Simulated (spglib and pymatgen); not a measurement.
Sr2Ti(SiO4)2: one structure

An unreduced description of a crystal follows.

```
Sr2Ti(SiO4)2
1.0
    0.00000     8.48822     5.10870
    8.48822     8.48822     5.10870
   -8.48822     0.00000    -5.10870
O Si Sr Ti
16 4 4 2
Cartesian
  0.47509   7.64449   0.67522
 -0.20873   1.65809   0.76309
  1.15890   5.14267   0.76309
  4.71920   7.64449   3.55484
  2.21738  11.20479   5.87179
 -1.26721   4.08419   0.76309
 -5.51132   6.96068   0.76309
  0.47509  11.88860   3.55484
 -3.08521   5.90220   0.76309
 -2.02673   8.32830   0.76309
 -2.68109   4.48832  -1.57266
 -4.85696   2.31245  -1.57266
  4.71920  11.88860   5.78392
 -4.45284   9.38678   0.76309
  1.56302   6.55656   3.53604
 -0.61285   8.73243   3.53604
  1.57389  15.03391   5.14078
  3.62040  10.78980   5.14078
 -2.67022   4.49918   0.03208
  7.86451   8.74329   5.14078
 -0.99635   6.17306   2.41912
 -2.29759  10.41717   2.41912
  3.24776   4.87181   2.41912
  1.94652   9.11592   2.41912
  0.47509  11.88860   5.26206
 -3.76902   7.64449   0.15336
```

Problem. Reduce this cell to its standard setting and name the space group.

Solution. Tetragonal, point group 4mm, Pearson symbol tP26; the primitive cell holds 26 atoms. Sites, in one of the equivalent choices of origin:

Space group P4bm (No. 100); a = 8.488 Å, b = 8.488 Å, c = 5.109 Å, α = 90.00°, β = 90.00°, γ = 90.00°

| atom | site | symmetry | x | y | z |
|---|---|---|---|---|---|
| Sr | 4c | ..m | 0.3266 | 0.1734 | 0.9979 |
| Ti | 2a | 4.. | 0.0000 | 0.0000 | 0.5544 |
| Si | 4c | ..m | 0.1294 | 0.3706 | 0.5306 |
| O | 2b | 2.mm | 0.0000 | 0.5000 | 0.6565 |
| O | 4c | ..m | 0.1282 | 0.3718 | 0.2165 |
| O | 8d | 1 | 0.0806 | 0.2053 | 0.6737 |
| O | 2a | 4.. | 0.0000 | 0.0000 | 0.2202 |

Coordinates from mp-1192641 of the Materials Project (computed, not measured). Worked out with spglib and pymatgen to 0.01 Å.
